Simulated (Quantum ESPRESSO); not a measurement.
# How a calculation on AlCo (P1, 2 atoms in the cell) responds to its settings

```
CELL_PARAMETERS angstrom
      2.81940     0.00000     0.00000
      0.00000     2.81940     0.00000
      0.00000     0.00000     2.81940
ATOMIC_POSITIONS crystal
  Al 0.00450 0.99954 0.99619
  Co 0.49550 0.50046 0.50381
```

Base run A: Quantum ESPRESSO with PBE, PSlibrary PAW (PBE) pseudopotentials, self-consistent single point.

Its settings: ecutwfc = 50 Ry; ecutrho = 300 Ry; occupations = smearing; smearing = mp; degauss = 0.019992 Ry; potentials = {Al: Al.pbe-n-kjpaw_psl.1.0.0.UPF, Co: Co.pbe-n-kjpaw_psl.1.0.0.UPF}; K_POINTS = automatic 8 8 8 0 0 0; conv_thr = 1e-10 Ry; mixing_beta = 0.7.

The starting cell comes from a database of computed structures (which also holds hypothetical and non-ambient phases and stackings), without a prior relaxation at this level. Its atoms were displaced at random from the sites of space group no. 221. Spin polarisation is off. In the base run, with a pressure of about 6 GPa the cell is away from its equilibrium volume at this level.

ΔF is the free energy per atom less that of run A. A dash stands where there is no value to compare (another energy zero or no entropy term, no result, no spin, no clean gap, or a mesh too coarse for one). 

Runs:
- B: parallel starting moments (0 0.15 μB); nspin: default → 2
- C: parallel starting moments (0 0.75 μB); nspin: default → 2
- D: parallel starting moments (0 3 μB); nspin: default → 2
- E: parallel starting moments (0 4.5 μB); nspin: default → 2
- F: cell doubled along axis 1, opposed starting moments (0 -0 3 -3 μB); pseudopotentials: {Al: Al.pbe-n-kjpaw_psl.1.0.0.UPF, Co: Co.pbe-n-kjpaw_psl.1.0.0.UPF} → {Al: Al.pbe-n-kjpaw_psl.1.0.0.UPF, Co1: Co.pbe-n-kjpaw_psl.1.0.0.UPF, Co2: Co.pbe-n-kjpaw_psl.1.0.0.UPF}; K_POINTS: automatic 8 8 8 0 0 0 → automatic 4 8 8 0 0 0; nspin: default → 2
- G: cell doubled along axis 2, opposed starting moments (0 -0 3 -3 μB); pseudopotentials: {Al: Al.pbe-n-kjpaw_psl.1.0.0.UPF, Co: Co.pbe-n-kjpaw_psl.1.0.0.UPF} → {Al: Al.pbe-n-kjpaw_psl.1.0.0.UPF, Co1: Co.pbe-n-kjpaw_psl.1.0.0.UPF, Co2: Co.pbe-n-kjpaw_psl.1.0.0.UPF}; K_POINTS: automatic 8 8 8 0 0 0 → automatic 8 4 8 0 0 0; nspin: default → 2
- H: cell doubled along axis 3, opposed starting moments (0 -0 3 -3 μB); pseudopotentials: {Al: Al.pbe-n-kjpaw_psl.1.0.0.UPF, Co: Co.pbe-n-kjpaw_psl.1.0.0.UPF} → {Al: Al.pbe-n-kjpaw_psl.1.0.0.UPF, Co1: Co.pbe-n-kjpaw_psl.1.0.0.UPF, Co2: Co.pbe-n-kjpaw_psl.1.0.0.UPF}; K_POINTS: automatic 8 8 8 0 0 0 → automatic 8 8 4 0 0 0; nspin: default → 2
- I: non-collinear run, moments along x (0 3 μB); noncolin: default → true; angle1(2): default → 90; angle2(2): default → 0

```csv
run,ΔF (meV/atom),pressure (GPa),largest force (eV/Å),k-points,valence electrons,rough core time (s)
A,0.00,6.40,0.280,260,12,20
B,0.08,6.40,0.280,260,12,60
C,0.08,6.39,0.280,260,12,60
D,0.08,6.39,0.280,260,12,60
E,0.08,6.39,0.280,260,12,70
F,–,6.39,0.280,132,24,200
G,–,6.39,0.280,132,24,200
H,–,6.39,0.280,132,24,200
I,0.08,6.38,0.280,512,12,200
```

Lowest: runs A, B, C, D, E, I: all ended within 1 meV/atom. States that were not tried could lie lower.
